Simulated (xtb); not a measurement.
Ge2H5, SMILES [GeH2][GeH3] (connectivity only; charge and spin as stated), charge +1, multiplicity 1. All values are semi-empirical tight-binding results from xtb (GFN2-xTB unless named), good for trends rather than for accurate numbers. Geometry: GFN2-xTB. The spin state was assumed, not searched. The isomer is the one that the SMILES or the coordinates give; other isomers of the formula were not compared.

The geometry has at least one imaginary mode, so it is a saddle point at that level.

For metal compounds this method's bond lengths and energies can be far off.

Estimate the properties. (The exact figures need the calculation; the answer reports its results.)


The orbital gap comes out as 3.10 eV.
